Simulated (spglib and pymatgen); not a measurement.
```cif
data_F8O8W4
_chemical_formula_sum 'W4 O8 F8'
_space_group_name_H-M_alt 'Cmcm'
_space_group_IT_number 63
_space_group_name_Hall '-C 2c 2'
_cell_length_a 5.46209
_cell_length_b 5.48507
_cell_length_c 8.57820
_cell_angle_alpha 90.000
_cell_angle_beta 90.000
_cell_angle_gamma 90.000
loop_
_atom_site_label
_atom_site_type_symbol
_atom_site_symmetry_multiplicity
_atom_site_Wyckoff_symbol
_atom_site_fract_x
_atom_site_fract_y
_atom_site_fract_z
_atom_site_occupancy
W1 W 4 c 0.00000 0.31669 0.25000 1
O1 O 8 g 0.25190 0.02323 0.25000 1
F1 F 8 f 0.00000 0.24864 0.03637 1
```

**Question.** Which lines does a powder of this crystal give with Cu Kα radiation (λ = 1.54184 Å)?

**Answer.** Simulated powder pattern, Cu Kα, λ = 1.54184 Å (kinematic, ideal powder, no thermal factors, no anomalous dispersion; the 30 strongest lines at most, above 1 %, up to 2θ = 90°):

```tsv
2θ (°)	I/Imax (%)	hkl
20.71	42	(002)
22.98	11	(110)
25.24	100	(111)
31.13	11	(112)
32.65	7.1	(020)
32.79	15	(200)
34.33	12	(021)
39.10	7.2	(202)
39.17	21	(113)
42.14	12	(004)
45.85	5.5	(023)
46.95	11	(220)
48.21	12	(221)
51.83	6.7	(222)
52.80	6.7	(130)
54.14	13	(311)
54.40	6.4	(204)
57.32	11	(132)
57.50	9.2	(223)+(312)
58.88	13	(115)
62.84	5.9	(313)
64.90	6.7	(224)
69.41	3.8	(041)
69.75	6.0	(134)
73.81	3.5	(225)
77.22	4.7	(332)
78.57	5.4	(315)
78.91	4.1	(241)
86.38	3.4	(243)
88.43	3.4	(334)
```

Structure: Materials Project mp-759856, relaxed with DFT. Worked out with spglib and pymatgen to 0.01 Å.
